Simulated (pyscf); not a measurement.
PySCF, gas phase, ωB97X-D3(BJ)/def2-SVP geometries.

### Question
How much does it cost (ΔH, 298 K, ωB97M-D3(BJ)/def2-TZVP) to split O=Zr(OH)–F at its F–Zr bond into [O=Zr–OH]• + F•?

### Answer
F–Zr to [O=Zr–OH]• + F•: 626.0 kJ/mol. The 7 functionals that were run give +600.5 (M06-2X) to +636.1 kJ/mol (ωB97X-D3(BJ)). The radicals are drawn with the spin at the cut bond; how far it spreads was not checked. Other isomers of [O=Zr–OH]• were not searched in full and may lie lower. Left out: the spin-orbit lowering of F. Open-shell species with a d-block atom are single-reference here; other states, and whether the spin sits on metal or ligand, were not checked. Elements past Kr carry the def2 core potentials, without spin-orbit coupling.
